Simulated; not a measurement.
# Al2InN3 (Cmc2_1): the dielectric response by several routes

Aim: the electronic dielectric constant of Al2InN3 (Cmc2_1) by perturbation theory, a sum over states and the RPA step of G0W0.

Calculated with an electronic-structure code; linear response on PBE, plane waves, PAW.

## Step 1: The structure

It takes space group Cmc2_1 (No. 36, orthorhombic). The conventional cell has a = 9.760 Å, b = 5.611 Å, c = 5.199 Å, α = 90.00°, β = 90.00°, γ = 90.00°. Al has 4 N at 1.89 to 1.90 Å nearest. Nearest to In lie 4 N at 2.16 to 2.19 Å. N has 3 Al at 1.89 to 1.90 Å and 1 In at 2.16 Å nearest. Nearest to N lie 2 Al at 1.89 Å and 2 In at 2.17 to 2.19 Å. Farther neighbours and most contacts between anions are not listed.

Coordinates:

```xyz
12
Lattice="4.8800 -2.8055 0.0000 4.8800 2.8055 0.0000 0.0000 0.0000 5.1995" Properties=species:S:1:pos:R:3 pbc="T T T"
Al    1.6760    0.9156    5.1559
Al    8.0840    0.9156    5.1559
Al    8.0840   -0.9156    2.5562
Al    1.6760   -0.9156    2.5562
In    4.8800    0.9992    5.1287
In    4.8800   -0.9992    2.5289
N     1.8084    0.8321    1.8500
N     7.9517    0.8321    1.8500
N     7.9517   -0.8321    4.4497
N     1.8084   -0.8321    4.4497
N     4.8800    1.1329    2.1149
N     4.8800   -1.1329    4.7147
```

The cell and positions are those that the Materials Project relaxed with its own functionals (PBE, PBE+U or r2SCAN), kept fixed.

## Step 2: Response to a homogeneous field

The response to a uniform field gives ε∞, a yardstick for the screening that GW builds on its mesh.

This step: dielectric response by perturbation theory, PBE, plane waves, PAW; PAW set soft_1.

input.yaml reads:

```yaml
crystal:
  lattice:
    - [4.8800190524, -2.8055151375, 0.0]
    - [4.8800190524, 2.8055151375, 0.0]
    - [0.0, 0.0, 5.1994618]
  atoms:
    - { symbol: Al, position: [0.00854286, 0.33490025, 0.99162672] }
    - { symbol: Al, position: [0.66509975, 0.99145714, 0.99162672] }
    - { symbol: Al, position: [0.99145714, 0.66509975, 0.49162672] }
    - { symbol: Al, position: [0.33490025, 0.00854286, 0.49162672] }
    - { symbol: In, position: [0.32191553, 0.67808447, 0.98638376] }
    - { symbol: In, position: [0.67808447, 0.32191553, 0.48638376] }
    - { symbol: "N", position: [0.03698256, 0.33358057, 0.35579997] }
    - { symbol: "N", position: [0.66641943, 0.96301744, 0.35579997] }
    - { symbol: "N", position: [0.96301744, 0.66641943, 0.85579997] }
    - { symbol: "N", position: [0.33358057, 0.03698256, 0.85579997] }
    - { symbol: "N", position: [0.29809134, 0.70190866, 0.40676283] }
    - { symbol: "N", position: [0.70190866, 0.29809134, 0.90676283] }
kpoints:
  mp_grid: { grid: [6, 6, 4] }
hamiltonian:
  xc: pbe
  pseudopotentials: { kind: paw, paw: { folder: soft_1 } }
scf:
  occupations: { method: fixed }
dielectric: {}
```

The run is started by

```
> dft run input.yaml --threads 2 --pin off --max-ram 92160MiB --backend cuda --events-out ev --progress --plain --runs-dir out --devices 1 --max-vram 13GiB
```

Numbers of over 12 decimals in the logs are rounded to 6 here.

What it wrote:

```text
GPUs: using 1 of 1 available (devices: 1).
Engine: dft, x86_64-unknown-linux-gnu
Pseudopotentials: kind: paw
Pseudopotential: Al, paw, valence charge 3, recommended cutoff 420 eV (normal), soft_1/Al.paw
Pseudopotential: In, paw, valence charge 13, recommended cutoff 420 eV (normal), soft_1/In.paw
Pseudopotential: N, paw, valence charge 5, recommended cutoff 420 eV (normal), soft_1/N.paw
Functional definition: PBE
  parameter kappa = 0.804
  parameter beta = 0.066725
  exchange = pbe_x(kappa = kappa, mu = beta*pi^2/3)
  correlation = pbe_c(beta = beta)
device memory: the entry about to start is reckoned to put 2.0 GiB on a device that reports 25.8 GiB free (of which the cap on the GPU budget leaves the run 13.0 GiB)
GPU FFT provider: cuFFT
GPU libraries: cuBLAS 13.8.2, cuFFT 12.4.0, cuSOLVER 12.3.4
Crystal: 12 atoms, lattice volume = 142.371 Å³
Basis set: ecut = 420 eV, 2793 PW (Γ), exchange–correlation on 80×80×72 points (8 copies of the dense FFT grid, shifted against one another)
Bands: 46, of which v1, the nominal top of the filled ones, is band 34 counted from 1 (33 counted from 0)
Symmetry: 4 space group operations
k-points: 76 of 144 (irreducible under 1 space group operation, time reversal used)
Non-local potential: Al, projectors of the file, l = 0: 2, l = 1: 2, l = 2: 1
Non-local potential: In, projectors of the file, l = 0: 2, l = 1: 2, l = 2: 2, l = 3: 1
Non-local potential: N, projectors of the file, l = 0: 2, l = 1: 2, l = 2: 1
PAW form: soft (Blöchl's): semilocal exchange-correlation on the pseudo side does not see the compensation charge
PAW one-centre angular grid: Al, 110 points (default); XC on 64 Gauss nodes
PAW one-centre angular grid: In, 590 points (default); XC on 64 Gauss nodes
PAW one-centre angular grid: N, 110 points (default); XC on 64 Gauss nodes
Initial density: superposition of atomic densities (chi_scale 0.1, normalization cell, long waves kept (reshape's long-wave potential 0.07 eV rms))
Initial wavefunctions: pseudopotential atomic-orbital guess
GPU buffer pool allocated for 57600 grid points (all kernels)
GPU transforms: local potential and band sums: pruned to the plane-wave sphere, on 40×40×36
Functional: x = pbe(κ = 0.804, μ = 0.219515), c = pbe(β = 0.066725)
SCF iter   1: F=—  HF=-15666.433923 eV  |F-HF|=—  |Δ(HF+E_count)|=         —  Δρ=1.13e-1  dr2=2.20e1  ethr=3.10e-3  ⟨swp⟩=5.0  Hψ=11834  notcnv=0  defer=748
preconditioner: auto → Resta (q_TF=auto, 2.412 Å⁻¹)  ε∞=3.9  [insulator: Δε(μ)=3.270 eV  Ē_g=15.036 eV  n_scr=26 (ndim 8)  ℏωp=25.7 eV  f_vac=0.000  ε∞_Penn≈3.9]
SCF iter   2: F=—  HF=-15660.548134 eV  |F-HF|=—  |Δ(HF+E_count)|=    5.89e0  Δρ=4.29e-2  dr2=1.49e0  ethr=3.10e-3  ⟨swp⟩=3.0  Hψ=7311  notcnv=0  defer=760
SCF iter   3: F=—  HF=-15660.273249 eV  |F-HF|=—  |Δ(HF+E_count)|=   2.75e-1  Δρ=2.09e-2  dr2=4.27e-1  ethr=2.19e-3  ⟨swp⟩=2.0  Hψ=3399  notcnv=0  defer=757
SCF iter   4: F=—  HF=-15660.228159 eV  |F-HF|=—  |Δ(HF+E_count)|=   4.51e-2  Δρ=2.27e-3  dr2=7.15e-3  ethr=6.28e-4  ⟨swp⟩=2.2  Hψ=3705  notcnv=0  defer=760
SCF iter   5: F=—  HF=-15660.231875 eV  |F-HF|=—  |Δ(HF+E_count)|=   3.72e-3  Δρ=1.34e-3  dr2=2.37e-3  ethr=1.05e-5  ⟨swp⟩=2.1  Hψ=5583  notcnv=0  defer=760
SCF iter   6: F=—  HF=-15660.232341 eV  |F-HF|=—  |Δ(HF+E_count)|=   4.66e-4  Δρ=6.58e-4  dr2=6.38e-4  ethr=3.49e-6  ⟨swp⟩=2.0  Hψ=5520  notcnv=0  defer=760
SCF iter   7: F=—  HF=-15660.232430 eV  |F-HF|=—  |Δ(HF+E_count)|=   8.90e-5  Δρ=1.15e-4  dr2=2.13e-5  ethr=9.39e-7  ⟨swp⟩=2.1  Hψ=4480  notcnv=0  defer=749
SCF iter   8: F=—  HF=-15660.232356 eV  |F-HF|=—  |Δ(HF+E_count)|=   7.35e-5  Δρ=2.38e-5  dr2=6.75e-7  ethr=3.13e-8  ⟨swp⟩=2.4  Hψ=5543  notcnv=0  defer=453
SCF iter   9: F=—  HF=-15660.232466 eV  |F-HF|=—  |Δ(HF+E_count)|=   1.10e-4  Δρ=2.95e-6  dr2=1.02e-8  ethr=9.93e-10  ⟨swp⟩=2.2  Hψ=5885  notcnv=0  defer=447
SCF iter  10: F=—  HF=-15660.232467 eV  |F-HF|=—  |Δ(HF+E_count)|=   1.19e-8  Δρ=6.08e-7  dr2=5.00e-10  ethr=1.50e-11  ⟨swp⟩=2.2  Hψ=5812  notcnv=0  defer=447
SCF iter  11: F=-15660.232467 eV  HF=-15660.232467 eV  |F-HF|=1.64e-11  |Δ(HF+E_count)|=  2.49e-10  Δρ=1.63e-7  dr2=3.39e-11  ethr=1.00e-12  ⟨swp⟩=13.3  Hψ=15437  notcnv=0
SCF 1 converged in 11 iterations: F = -15660.232467 eV  dr2 = 3.39e-11
  greatest PAW one-centre occupation: 0.984 electrons in one spin orbital (limit 2), on the In atom at site 4 (counted from 0), in its partial waves of l = 2
the response reads at least the filled bands of the reference SCF and the lowest empty band at each k-point, and that SCF's band table does not vouch for those bands. The notice of the band table in this run's record says why
device memory: the entry about to start is reckoned to put 0.7 GiB on a device that reports 24.4 GiB free (of which the cap on the GPU budget leaves the run 12.9 GiB)
NSCF: frozen V_eff on 1 k-points
device memory: the entry about to start is reckoned to put 0.7 GiB on a device that reports 24.4 GiB free (of which the cap on the GPU budget leaves the run 12.9 GiB)
NSCF: frozen V_eff on 1 k-points
device memory: the entry about to start is reckoned to put 0.1 GiB (of the 0.2 GiB reckoned in all, the device holds 0.1 GiB already) on a device that reports 24.4 GiB free (of which the cap on the GPU budget leaves the run 12.9 GiB)
device memory: the entry about to start is reckoned to put 2.1 GiB (of the 2.2 GiB reckoned in all, the device holds 0.1 GiB already) on a device that reports 24.4 GiB free (of which the cap on the GPU budget leaves the run 12.8 GiB)
DFPT response loops at Γ: preconditioner auto → Resta (q_TF=auto, 2.412 Å⁻¹)  ε∞=5.1 (no band partly filled); β = 1.00, the filter's whole step (`scf.mixing.beta` (0.50) is not read by the response loops at its default; to damp them type it under 1.00, their step now; it binds the ground state too); Broyden in place of MSR1
── the response to a field inside a basis, on 8×8×8 k-points: an SCF that follows is theirs, and a resumed run solves both again ──
device memory: the entry about to start is reckoned to put 0.6 GiB on a device that reports 35.5 GiB free (of which the cap on the GPU budget leaves the run 12.8 GiB)
GPU FFT provider: cuFFT
GPU libraries: cuBLAS 13.8.2, cuFFT 12.4.0, cuSOLVER 12.3.4
Bands: 35, of which v1, the nominal top of the filled ones, is band 34 counted from 1 (33 counted from 0)
k-points: 80 of 512 (time reversal used)
Initial density: handed on by an earlier stage of this run
Initial wavefunctions: pseudopotential atomic-orbital guess (no wavefunctions were taken with the density)
GPU buffer pool allocated for 57600 grid points (all kernels)
GPU transforms: band sums: pruned to the plane-wave sphere, on 40×40×36
Eigensolver: Dense (80 Hₖ)
SCF iter   1: F=—  HF=-15659.991242 eV  |F-HF|=—  |Δ(HF+E_count)|=         —  Δρ=4.97e-4  dr2=1.01e-4  ethr=1.00e-1
preconditioner: auto → Resta (q_TF=auto, 2.412 Å⁻¹)  ε∞=6.1  [insulator: Δε(μ)=2.510 eV  Ē_g=11.374 eV  n_scr=26 (ndim 8)  ℏωp=25.7 eV  f_vac=0.000  ε∞_Penn≈6.1]
SCF iter   2: F=—  HF=-15659.991278 eV  |F-HF|=—  |Δ(HF+E_count)|=   3.66e-5  Δρ=2.56e-4  dr2=2.59e-5  ethr=1.48e-7
SCF iter   3: F=—  HF=-15659.991307 eV  |F-HF|=—  |Δ(HF+E_count)|=   2.86e-5  Δρ=4.82e-5  dr2=1.84e-6  ethr=3.80e-8
SCF iter   4: F=—  HF=-15659.991308 eV  |F-HF|=—  |Δ(HF+E_count)|=   1.54e-6  Δρ=1.14e-5  dr2=1.81e-7  ethr=2.71e-9
SCF iter   5: F=—  HF=-15659.991308 eV  |F-HF|=—  |Δ(HF+E_count)|=   8.49e-8  Δρ=8.18e-6  dr2=1.07e-7  ethr=2.67e-10
SCF iter   6: F=-15659.991308 eV  HF=-15659.991308 eV  |F-HF|=4.58e-10  |Δ(HF+E_count)|=   1.33e-8  Δρ=1.60e-6  dr2=3.40e-9  ethr=1.57e-10
SCF 1 converged in 6 iterations: F = -15659.991308 eV  dr2 = 3.40e-9
device memory: the entry about to start is reckoned to put 0.1 GiB (of the 0.4 GiB reckoned in all, the device holds 0.3 GiB already) on a device that reports 37.8 GiB free (of which the cap on the GPU budget leaves the run 12.7 GiB)
device memory: the entry about to start is reckoned to put 3.2 GiB on a device that reports 37.9 GiB free (of which the cap on the GPU budget leaves the run 12.7 GiB)
DFPT response loops at Γ: preconditioner auto → Resta (q_TF=auto, 2.412 Å⁻¹)  ε∞=4.9 (no band partly filled); β = 1.00, the filter's whole step (`scf.mixing.beta` (0.50) is not read by the response loops at its default; to damp them type it under 1.00, their step now; it binds the ground state too); Broyden in place of MSR1
SCF converged after 11 iterations
Free energy (F): -15660.232467 eV
Harris-Foulkes:  -15660.232467 eV  (|F-HF|=1.64e-11)
Internal energy: -15660.232467 eV  (E = F + TS)
E sigma→0 (E₀):  -15660.232467 eV
Fermi energy:    8.246006 eV
--- Per-component energies (eV) ---
  E_band       = 61.711337
  E_kinetic    = 1321.325158
  E_local      = -3472.801303  (includes V_loc(G=0)·N_el)
  E_nonlocal   = 905.673801
  E_hartree    = 1380.437557
  E_xc         = -798.736750
  E_vxc        = -754.978168  (∫ρ·V_xc dr)
  E_paw        = -11071.245228  (= ΣΔE_a)
  E_vpaw       = -698.388683  (= ΣTr[D̂ρ^β])
  E_aug_tail   = 0.005281  (compensation charges beyond the density's cutoff)
  E_ewald      = -3924.890984
  E_smearing   = -0.000000  (= −TS)
  E_closure    = 0.000000  (closes the sum)
  Σ components = -15660.232467   (vs F -15660.232467, Δ=0.00e0)
--- Band table (eV; the first three rows and the last of 76) ---
  k-point 0: bands = [... 30 lower, 7.6265, 8.1739, 8.1811, 8.2460, 10.5384, 12.7805, 13.5116, 13.8779, ... 8 higher]
  k-point 1: bands = [... 30 lower, 7.6928, 7.8019, 8.0637, 8.1100, 11.4284, 12.9158, 14.1790, 14.3991, ... 8 higher]
  k-point 2: bands = [... 30 lower, 7.8501, 7.8501, 8.1149, 8.1149, 12.6473, 12.6473, 15.0665, 15.0665, ... 8 higher]
  k-point 75: bands = [... 30 lower, 7.3306, 7.3306, 7.6331, 7.6331, 12.9714, 12.9714, 13.9124, 13.9124, ... 8 higher]
--- Dielectric response (ions clamped): 3 representative field directions + reference, inside a basis on a mesh of 512 k-points (Σ response iterations 18) ---
  ε∞ (high-frequency dielectric tensor):
        5.380707     0.000000     0.000000
        0.000000     5.413925     0.000000
        0.000000     0.000000     5.627977
  Born effective charges Z* (e; rows j = field, columns β = displacement):
    site 0:
         2.53567    0.35560   -0.19767
        -0.29016    2.53679    0.11874
         0.22929   -0.11348    2.58494
    site 1:
         2.53567   -0.35560    0.19767
         0.29016    2.53679    0.11874
        -0.22929   -0.11348    2.58494
    site 2:
         2.53567    0.35560    0.19767
        -0.29016    2.53679   -0.11874
        -0.22929    0.11348    2.58494
    site 3:
         2.53567   -0.35560   -0.19767
         0.29016    2.53679   -0.11874
         0.22929    0.11348    2.58494
    site 4:
         2.79718    0.00000   -0.00000
         0.00000    2.75788   -0.12639
        -0.00000    0.17147    3.14338
    site 5:
         2.79718    0.00000   -0.00000
         0.00000    2.75788    0.12639
        -0.00000   -0.17147    3.14338
    site 6:
        -2.56210   -0.15822   -0.03374
        -0.03358   -2.64006    0.05236
        -0.06261    0.05014   -2.76763
    site 7:
        -2.56210    0.15822    0.03374
         0.03358   -2.64006    0.05236
         0.06261    0.05014   -2.76763
    site 8:
        -2.56210   -0.15822    0.03374
        -0.03358   -2.64006   -0.05236
         0.06261   -0.05014   -2.76763
    site 9:
        -2.56210    0.15822   -0.03374
         0.03358   -2.64006   -0.05236
        -0.06261   -0.05014   -2.76763
    site 10:
        -2.74431   -0.00000    0.00000
        -0.00000   -2.55135   -0.08041
         0.00000   -0.05361   -2.77799
    site 11:
        -2.74431   -0.00000    0.00000
        -0.00000   -2.55135    0.08041
         0.00000    0.05361   -2.77799
  Z* charge neutrality: 1.562e-2 e pre-enforcement
  solved inside a basis spanned on kpoints, on 8×8×8 k-points, its susceptibility summed on 10×10×8: ε∞ is read to err by 3.2e-2, Z* by 1.8e-2 e (field_mesh: kpoints solves on kpoints); Z* is corrected for what the basis lacks
```

It took 79 s on 1 × NVIDIA H100 80GB HBM3 (shared by 6 runs) with 2 threads of AMD EPYC 7R13 (Zen 3), shared host; peak memory 3.1 GiB.

The column dr2 measures how far the density is from self-consistency, as an energy; F and HF (Harris–Foulkes) agree once it is small.

Numbers from this step:

```yaml
stated_error_of_eps_infinity: 0.032
```

One over ε∞ averages 0.18, somewhat under the quarter of exact exchange in PBE0.

High-frequency dielectric tensor:

```
5.38 0.00 0.00
0.00 5.41 0.00
0.00 0.00 5.63
```

Born effective charge (e), principal values of the symmetric part by kind of site:

```tsv
atom	atoms with these values	low	middle	high	mean
Al1	4	2.50	2.56	2.59	2.55
In5	2	2.76	2.80	3.14	2.90
N7	4	-2.79	-2.70	-2.48	-2.66
N11	2	-2.80	-2.74	-2.53	-2.69
```

In full for In5:

```
 2.80  0.00  0.00
 0.00  2.76 -0.13
 0.00  0.17  3.14
```

## Step 3: Independent-particle spectrum

The independent-particle spectrum shows where the oscillator strength lies, before excitons and local fields.

This step: independent-particle optics on PBE, plane waves, PAW; PAW set soft_1.

input.yaml, as its differences from that of step 2:

```diff
@@ -25,2 +25,4 @@
   occupations: { method: fixed }
-dielectric: {}
+  n_extra_bands: 97
+output:
+  optics: { e_range: [0, 25], de: 0.1, sigma: 0.2 }
```

What it wrote:

```text
[...]
GPUs: using 1 of 1 available (devices: 1).
[...]
GPU FFT provider: cuFFT
GPU libraries: cuBLAS 13.8.2, cuFFT 12.4.0, cuSOLVER 12.3.4
Crystal: 12 atoms, lattice volume = 142.371 Å³
Basis set: ecut = 420 eV, 2793 PW (Γ)
Bands: 131, of which v1, the nominal top of the filled ones, is band 34 counted from 1 (33 counted from 0)
Symmetry: 4 space group operations
[...]
k-points: 39 of 144 (time reversal used)
[...]
GPU buffer pool allocated for 57600 grid points (all kernels)
[...]
SCF iter   1: F=—  HF=-15666.435933 eV  |F-HF|=—  |Δ(HF+E_count)|=         —  Δρ=1.13e-1  dr2=2.20e1  ethr=3.10e-3  ⟨swp⟩=4.6  Hψ=18003  notcnv=0  defer=3653
[...]
SCF iter  12: F=-15660.232440 eV  HF=-15660.232440 eV  |F-HF|=1.82e-12  |Δ(HF+E_count)|=  3.64e-12  Δρ=5.60e-8  dr2=4.29e-12  ethr=1.00e-12  ⟨swp⟩=12.8  Hψ=41356  notcnv=0
SCF 1 converged in 12 iterations: F = -15660.232440 eV  dr2 = 4.29e-12
[...]
Optics k sum: 0 of 39 k-points
Optics k sum: 2 of 39 k-points
[...]
Optics k sum: 39 of 39 k-points
[...]
SCF converged after 12 iterations
Free energy (F): -15660.232440 eV
[...]
Internal energy: -15660.232440 eV  (E = F + TS)
E sigma→0 (E₀):  -15660.232440 eV
Fermi energy:    8.246115 eV
[...]
--- Band table (eV; the first three rows and the last of 39) ---
  k-point 0: bands = [... 30 lower, 7.6265, 8.1739, 8.1811, 8.2461, 10.5384, 12.7805, 13.5116, 13.8778, ... 93 higher]
  k-point 1: bands = [... 30 lower, 7.6928, 7.8019, 8.0637, 8.1100, 11.4284, 12.9158, 14.1790, 14.3990, ... 93 higher]
  k-point 2: bands = [... 30 lower, 7.8501, 7.8501, 8.1150, 8.1150, 12.6473, 12.6473, 15.0665, 15.0665, ... 93 higher]
  k-point 38: bands = [... 30 lower, 7.3306, 7.3306, 7.6331, 7.6331, 12.9714, 12.9714, 13.9124, 13.9124, ... 93 higher]
```

Wall time 59 s (1 × NVIDIA H100 80GB HBM3 (shared by 6 runs) with 2 threads); peak memory 2.5 GiB.

This step gave:

- ε∞ without local fields (xx, yy, zz): 5.636, 5.659, 5.818
- electrons in the f-sum (xx, yy, zz): 53.22, 53.37, 53.01
- bands in the explicit sum (the static value is completed to all bands): 131

The sum gives ε∞ = 5.64, 5.66 and 5.82 without local fields.

Independent particles, no local fields, Gaussian width 0.2 eV. ε₂ against photon energy; read off at these points:

```tsv
photon energy (eV)	xx	yy	zz
1.50	0	0	0
2.00	0.00177	0.00235	0.00786
2.50	0.587	0.652	0.740
3.00	1.20	1.34	1.31
3.50	1.44	1.62	1.64
4.00	1.67	1.88	2.40
4.50	2.77	4.41	6.90
5.00	3.77	4.08	4.04
5.50	6.44	4.71	5.38
5.80	7.14	4.72	5.15
6.00	6.79	4.93	5.30
6.50	7.04	6.20	6.10
6.60	7.10	6.68	5.91
7.00	6.78	8.27	4.71
7.50	5.76	6.68	5.40
8.00	5.87	4.95	6.36
8.50	5.25	4.93	4.66
9.00	4.27	4.19	5.89
9.50	4.35	4.34	5.69
10.00	4.35	4.82	5.48
10.50	4.81	5.19	4.92
11.00	5.14	5.25	5.12
11.30	5.26	5.31	4.88
11.50	5.15	5.02	4.48
12.00	4.26	3.81	3.61
12.50	4.09	3.83	2.90
13.00	2.99	2.81	2.79
13.50	2.24	2.20	2.22
14.00	1.80	1.93	2.10
14.50	1.48	1.55	1.67
15.00	1.19	1.29	1.27
15.50	1.09	1.18	1.08
16.00	0.911	1.08	0.992
16.50	0.813	0.883	0.798
17.00	0.727	0.686	0.716
17.50	0.675	0.702	0.646
18.00	0.563	0.611	0.665
18.50	0.555	0.572	0.637
19.00	0.478	0.535	0.583
19.50	0.451	0.464	0.506
20.00	0.443	0.443	0.427
20.50	0.462	0.440	0.410
21.00	0.387	0.397	0.389
21.50	0.411	0.398	0.436
22.00	0.417	0.411	0.425
22.50	0.403	0.415	0.370
23.00	0.447	0.440	0.374
23.50	0.440	0.439	0.438
24.00	0.450	0.432	0.437
24.50	0.440	0.415	0.417
25.00	0.443	0.433	0.440
```

Independent particles, no local fields, Gaussian width 0.2 eV. Table of loss function by photon energy; read off at these points:

```tsv
photon energy (eV)	xx	yy	zz
2.0	4.5e-5	5.8e-5	1.8e-4
3.0	0.0248	0.0268	0.0242
4.0	0.0300	0.0320	0.0299
5.0	0.0460	0.0637	0.0811
6.0	0.0955	0.0809	0.101
7.0	0.127	0.102	0.145
8.0	0.155	0.188	0.132
9.0	0.224	0.211	0.147
10.0	0.204	0.185	0.181
11.0	0.192	0.190	0.195
12.0	0.221	0.236	0.235
13.0	0.231	0.254	0.285
14.0	0.340	0.356	0.353
15.0	0.482	0.529	0.464
16.0	0.690	0.676	0.712
17.0	1.05	1.08	1.11
18.0	1.59	1.49	1.48
19.0	2.09	1.86	1.71
19.2	2.16	1.97	1.82
19.6	2.08	2.16	2.04
20.0	1.95	2.04	2.23
21.0	1.67	1.72	1.58
22.0	1.29	1.32	1.51
23.0	1.07	1.08	1.04
24.0	1.02	1.03	1.07
25.0	0.984	0.941	0.954
```

Independent particles, no local fields, Gaussian width 0.2 eV. ε₁ against photon energy:

```tsv
photon energy (eV)	xx	yy	zz
0.0	5.58	5.61	5.76
0.5	5.61	5.64	5.80
1.0	5.71	5.74	5.91
1.5	5.90	5.94	6.14
2.0	6.28	6.34	6.59
2.5	6.99	7.10	7.28
3.0	6.84	6.93	7.23
3.5	6.89	6.95	7.54
4.0	7.27	7.42	8.64
4.5	8.24	8.19	7.31
5.0	8.23	6.88	5.79
5.5	7.60	5.85	5.25
6.0	5.00	6.05	4.94
6.5	4.45	6.02	3.74
7.0	2.71	3.61	3.21
7.5	2.11	1.06	3.62
8.0	1.84	1.38	2.76
8.5	0.975	1.12	2.16
9.0	0.941	1.51	2.35
9.5	1.41	1.64	1.20
10.0	1.56	1.66	0.419
10.5	1.15	0.907	0.140
11.0	0.604	0.197	-0.191
11.5	-0.476	-0.971	-1.19
12.0	-1.06	-1.28	-1.53
12.5	-1.42	-1.30	-1.09
13.0	-1.99	-1.78	-1.41
13.5	-1.78	-1.42	-1.21
14.0	-1.43	-1.30	-1.24
14.5	-1.30	-1.23	-1.27
15.0	-1.03	-0.879	-1.06
15.5	-0.846	-0.821	-0.861
16.0	-0.700	-0.655	-0.640
16.5	-0.529	-0.641	-0.612
17.0	-0.402	-0.408	-0.365
17.5	-0.284	-0.286	-0.243
18.0	-0.193	-0.196	-0.0916
18.5	-0.107	-0.0888	-0.103
19.0	-0.0102	-0.0401	-0.0444
19.5	0.0991	0.0413	0.00800
20.0	0.176	0.146	0.0950
20.5	0.226	0.202	0.197
21.0	0.285	0.271	0.308
21.5	0.352	0.346	0.337
22.0	0.387	0.378	0.318
22.5	0.466	0.451	0.409
23.0	0.466	0.461	0.468
23.5	0.495	0.475	0.519
24.0	0.487	0.480	0.468
24.5	0.508	0.508	0.527
25.0	0.504	0.522	0.517
```

(Part 1 of 2 ends here.)

[Paths, hosts, dates, memory and timing lines, banners, echoed tables and standing remarks are left out of the program output.]

[Logs are printed without paths, hosts, clocks, repeated set-up lines and the standing remarks that a program may print on its own settings, such as how far it seeks lower states.]

[Runs of the session that timed out or met a known fault of the program may be left out.]

[Cells called generated may have been cut or substituted from an entry of the Crystallography Open Database or the Materials Project.]

[Hosts, paths, dates, database ids (printed as entryN), source tags and the programs' standing remarks are cut or masked in the printed files.]
